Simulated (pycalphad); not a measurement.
An equivalent pycalphad script:

```python
from pycalphad import Database, equilibrium, calculate, variables as v
import numpy as np
db = Database('COST507.tdb')
comps = ['TI', 'NB', 'VA']
phases = ['BCC_A2', 'HCP_A3', 'LIQUID']
eq = equilibrium(db, comps, phases, {v.X('NB'): 0.0041, v.T: np.arange(2850, 499, -75), v.P: 101325, v.N: 1}, output=['HM', 'SM'])
```

Computed with pycalphad from the COST 507 light-alloy database (1999), at 1 atm. The database dates from 1999; later assessments differ in places, in temperatures and in the compounds included. Amounts are mole fractions of atoms. Diffusion is slow at the low end, where real alloys seldom reach equilibrium.

Results at three of the temperatures:

```
T = 2325.00 K, P = 101325 Pa, N = 1 mol of atoms
G = -160028 J/mol, H = 87784 J/mol, S = 106.59 J/(mol K)  (SER reference)
chemical potentials (J/mol): Ti -159650, Nb -251797
phase             fraction      x(Ti)      x(Nb)
LIQUID              1.0000     0.9959     0.0041
```

```
T = 1800.00 K, P = 101325 Pa, N = 1 mol of atoms
G = -108030 J/mol, H = 50672 J/mol, S = 88.17 J/(mol K)  (SER reference)
chemical potentials (J/mol): Ti -107745, Nb -177297
phase             fraction      x(Ti)      x(Nb)
BCC_A2              1.0000     0.9959     0.0041
```

```
T = 675.00 K, P = 101325 Pa, N = 1 mol of atoms
G = -25466 J/mol, H = 10566 J/mol, S = 53.38 J/(mol K)  (SER reference)
chemical potentials (J/mol): Ti -25438, Nb -32262
phase             fraction      x(Ti)      x(Nb)
HCP_A3              1.0000     0.9959     0.0041
```

Changes of the phase set, refined by bisection:

| T (°C) | phases above | phases below |
|---|---|---|
| 1668.3 | liquid | bcc |
| 874.1 | bcc | bcc + hcp |
| 852.1 | bcc + hcp | hcp |
| 327.5 | hcp | bcc + hcp |

BCC_A2 is bcc; HCP_A3 is hcp.
